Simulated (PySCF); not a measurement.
Gas-phase reaction: AlCl₂ + Cl → AlCl₃

Energies from PySCF, thermal terms from the rigid-rotor harmonic-oscillator model, ideal gas at 1 bar. Table values come from the NASA 1993 polynomials. After a fit of one offset per element over all species, the range-separated, M06-2X, PBE0/def2-QZVP and CCSD(T)/def2-TZVPP enthalpies, where run, lie to one side of the table for AlCl₂ (+44 kJ/mol): a fault of the table's entry, another state or a shared error of the levels is possible; this was not checked at source. † marks an energy on the PBE0/def2-TZVP geometry and frequencies; other levels use their own. 6-31G* has spherical d functions here. Open shells (unrestricted): AlCl₂ (multiplicity 2), Cl (multiplicity 2); the rest are closed-shell singlets. Spin-orbit splitting is ignored; it lowers the true energy and changes the entropy of Cl. For this reaction the table lies outside the span of B3LYP, CCSD(T), M06-2X, MP2, PBE0, r2SCAN, ωB97M-V, ωB97X-V in their largest bases here; which side is off was not settled. The table's entry may be an old estimate for AlCl₂, AlCl₃ (not checked at source).

ωB97X-V/def2-TZVP† gives ΔH°(298 K) = -489.9 kJ.

### Question
What does HF/6-31G* give, and where does the table lie?

### Answer
HF/6-31G*: -361.9 kJ. Table: -425.6 kJ.
